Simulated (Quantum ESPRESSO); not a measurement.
**Quadrupole interaction in CsInF$_{3}$**

```xyz
10
Lattice="0.0000 4.6929 4.6929 4.6929 0.0000 4.6929 4.6929 4.6929 0.0000" Properties=species:S:1:pos:R:3 pbc="T T T"
Cs     2.3464     2.3464     2.3464
Cs     7.0393     7.0393     7.0393
In     4.6929     4.6929     4.6929
In     0.0000     0.0000     0.0000
F      4.6929     4.6929     2.0926
F      4.6929     4.6929     7.2931
F      2.0926     4.6929     4.6929
F      7.2931     4.6929     4.6929
F      4.6929     2.0926     4.6929
F      4.6929     7.2931     4.6929
```
The cell comes from the Materials Project (a computed structure). It is CsInF3 in Fm-3m; whether this form has been observed was not checked. Stability against distortions was not tested. Forces on the atoms reach 0.17 eV/Å at this level.

Principal values are ordered |Vxx| ≤ |Vyy| ≤ |Vzz|, η = (Vxx − Vyy)/Vzz, and C_Q = eQVzz/h is given by its size. Cores are frozen. Against all-electron runs on small test molecules, this scheme's |Vzz| missed by −6 to +4 % (−29 % in KF) on F. Static lattice: thermal averaging is not included.

Quadrupole moments taken as inputs (sizes, barn, from the tables of PySCF and pymatgen): ¹³³Cs 0.00343, ¹¹⁵In 0.77.

Task: What do the calculations give at each independent site (field gradients by the PAW reconstruction of the field gradient on a scalar-relativistic PBE ground state (a modified build of Quantum ESPRESSO, JTH datasets), 22.5 Ha, k-mesh 4×4×4 through Γ)?

Result: 
| site | site symmetry | Vzz (10²¹ V/m²) | η_Q | ∣C_Q∣ (MHz) |
|---|---|---|---|---|
| Cs (atoms 1, 2) | -43m | 0 | – | 0 (¹³³Cs) |
| In1 (atom 3) | m-3m | 0 | – | 0 (¹¹⁵In) |
| In2 (atom 4) | m-3m | 0 | – | 0 (¹¹⁵In) |
| F (atoms 5, 6, 7, 8, 9, 10) | 4mm | 8.35 | 0.00 | – |
